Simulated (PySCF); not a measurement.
Gas-phase reaction: 2 Si(OH)4 → Si2O(OH)6 + H + OH

Energies from PySCF (xtb for GFN2), thermal terms from the rigid-rotor harmonic-oscillator model, ideal gas at 1 bar. † marks an energy on the PBE0/def2-TZVP geometry and frequencies; other levels use their own. MP2 freezes the core. Open shells (unrestricted): H (multiplicity 2), OH (multiplicity 2, electronic degeneracy 4); the rest are closed-shell singlets. GFN2 has no spin-polarisation term. Spin-orbit splitting is ignored; it lowers the true energy and changes the entropy of OH. No R ln 2 is added for the mirror-image form of Si2O(OH)6. Si2O(OH)6: computed as isolated molecules; such fragments, hydroxides, amides, oligomers or adducts are transient or little studied in the gas. MP2 isn't extrapolated to the basis-set limit; its ΔH°(298 K) is 435.9 kJ in def2-SVP and 474.6 kJ in def2-TZVPP. The harmonic model lacks anharmonicity and excited electronic states, which grow with temperature; levels with a mode under 35 cm⁻¹ are left out. Internal rotation in Si(OH)4, Si2O(OH)6 is treated as a harmonic vibration of one conformer, which makes the entropy rough.

ΔH° and ΔS° at 298 K: GFN2-xTB 601 kJ, 98 J/K; MP2/def2-SVP† 436 kJ, 92 J/K; PBE/def2-SVP 454 kJ, 77 J/K.

### Question
With the heat capacities included, give log10 K (1 bar) at 500, 800, 1000, 1400, 1800 K from GFN2-xTB, MP2/def2-SVP†, PBE/def2-SVP.

### Answer
```
T (K)  GFN2-xTB  MP2/def2-SVP†  PBE/def2-SVP
-----  --------  -------------  ------------
500       -57.5          -40.6         -43.3
800       -33.8          -23.4         -25.4
1000      -25.8          -17.6         -19.3
1400      -16.7          -10.9         -12.4
1800      -11.6           -7.2          -8.6
```
